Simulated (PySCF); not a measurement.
Gas-phase reaction: SiF4.NH3 + NF3 ⇌ 2 N + 3 HF + SiF4

Energies from PySCF (xtb for GFN2), thermal terms from the rigid-rotor harmonic-oscillator model, ideal gas at 1 bar. † marks an energy on the PBE0/def2-TZVP geometry and frequencies; other levels use their own. Open shells (unrestricted): N (multiplicity 4); the rest are closed-shell singlets. GFN2 has no spin-polarisation term. Adducts (SiF4.NH3) have no counterpoise correction, and HF, PBE, BLYP, B3LYP and PBE0 lack dispersion. SiF4.NH3: computed as isolated molecules; such fragments, hydroxides, amides, oligomers or adducts are transient or little studied in the gas.

ωB97M-V/def2-TZVP† gives ΔH°(298 K) = 411 kJ.

Q: What do GFN2-xTB, r2SCAN/def2-TZVP†, PBE/def2-SVP give?

A: GFN2-xTB: 1318 kJ; r2SCAN/def2-TZVP†: 415 kJ; PBE/def2-SVP: 628 kJ. For scale, ΔH°(298 K) is 411 kJ at this level, 430 kJ at ωB97X-V/def2-TZVP†, and runs from -232 to 1318 kJ over the 19 levels computed.
